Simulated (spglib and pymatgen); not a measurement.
## BaCe(SnS3)2 in Pmc2₁

Space group Pmc2₁ (No. 26); a = 4.100 Å, b = 19.899 Å, c = 12.092 Å, α = β = γ = 90.00°

```tsv
atom	site	symmetry	x	y	z
Ba	2b	m..	0.5000	0.0801	0.8187
Ba	2b	m..	0.5000	0.3598	0.2538
Ce	2b	m..	0.5000	0.1182	0.1836
Ce	2b	m..	0.5000	0.5817	0.3729
Sn	2b	m..	0.5000	0.7469	0.1013
Sn	2a	m..	0.0000	0.0921	0.4951
Sn	2a	m..	0.0000	0.2485	0.9992
Sn	2a	m..	0.0000	0.5756	0.0487
S	2b	m..	0.5000	0.0148	0.5624
S	2b	m..	0.5000	0.1668	0.4200
S	2b	m..	0.5000	0.5085	0.0954
S	2b	m..	0.5000	0.7406	0.3810
S	2a	m..	0.0000	0.0433	0.2927
S	2a	m..	0.0000	0.1194	0.0077
S	2a	m..	0.0000	0.1638	0.6714
S	2a	m..	0.0000	0.2307	0.2019
S	2a	m..	0.0000	0.3167	0.4524
S	2a	m..	0.0000	0.3756	0.0333
S	2a	m..	0.0000	0.4783	0.3517
S	2a	m..	0.0000	0.6371	0.2345
```

Question: How many optical modes are there at Γ, of which symmetry, and which show in IR and Raman spectra?

Answer: Point group mm2, 40 atoms in the primitive cell, 120 modes. Γ = 40A1 + 20A2 + 20B1 + 40B2. Acoustic: A1 + B1 + B2. IR active: 39A1 + 19B1 + 39B2. Raman active: 39A1 + 20A2 + 19B1 + 39B2. Silent: none. (Labels as in phonopy's character tables, standard setting.)

The structure is the DFT-relaxed one (GGA, GGA+U or r2SCAN) of Materials Project entry mp-1196315. By spglib and pymatgen, symprec 0.01 Å.
